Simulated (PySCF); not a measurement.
C3H6O2Si, SMILES C[C@H]1O[SiH2]C1=O. Coordinates come from a PBE-D3(BJ)/def2-SVP optimisation. The structure was generated by enumeration; whether it is a known compound was not checked.

Computed equilibrium geometry at PBE-D3(BJ)/def2-SVP (PySCF confirms it by a frequency run) as Cartesian coordinates in Å:
```xyz
12

C      2.1396    -0.0736    -0.0501
C      0.7349    -0.6519    -0.0659
O      0.0814    -0.5878     1.2252
Si    -1.3134     0.3048     0.7825
C     -0.2864     0.1769    -0.9032
O     -0.2462     0.5075    -2.0598
H      2.5720    -0.1149    -1.0697
H      2.1255     0.9824     0.2873
H      2.7866    -0.6514     0.6387
H      0.7510    -1.7049    -0.4392
H     -2.6032    -0.4619     0.9120
H     -1.4543     1.6168     1.5080
```
